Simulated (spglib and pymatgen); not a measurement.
```cif
data_Ca3GeO
_chemical_formula_sum 'Ca3 Ge1 O1'
_space_group_name_H-M_alt 'Pm-3m'
_space_group_IT_number 221
_space_group_name_Hall '-P 4 2 3'
_cell_length_a 4.71483
_cell_length_b 4.71483
_cell_length_c 4.71483
_cell_angle_alpha 90.000
_cell_angle_beta 90.000
_cell_angle_gamma 90.000
loop_
_atom_site_label
_atom_site_type_symbol
_atom_site_symmetry_multiplicity
_atom_site_Wyckoff_symbol
_atom_site_fract_x
_atom_site_fract_y
_atom_site_fract_z
_atom_site_occupancy
Ca1 Ca 3 c 0.00000 0.50000 0.50000 1
Ge1 Ge 1 a 0.00000 0.00000 0.00000 1
O1 O 1 b 0.50000 0.50000 0.50000 1
```

Q: What layers does a cut along (110) meet, and what is the surface unit cell?

A: Surface mesh 4.715 Å × 6.668 Å, angle 90.0°, area 31.44 Å². The stacking repeats (up to a lateral shift) every 3.334 Å. Layers (atoms within 0.1 Å grouped), per mesh:

| layer | height (Å) | atoms | gap to next (Å) |
|---|---|---|---|
| 1 | 0.00 | Ca2 | 1.67 |
| 2 | 1.67 | Ge Ca O | 1.67 |

Coordinates from mp-9721 of the Materials Project (computed, not measured). (spglib and pymatgen; tolerance 0.01 Å.)
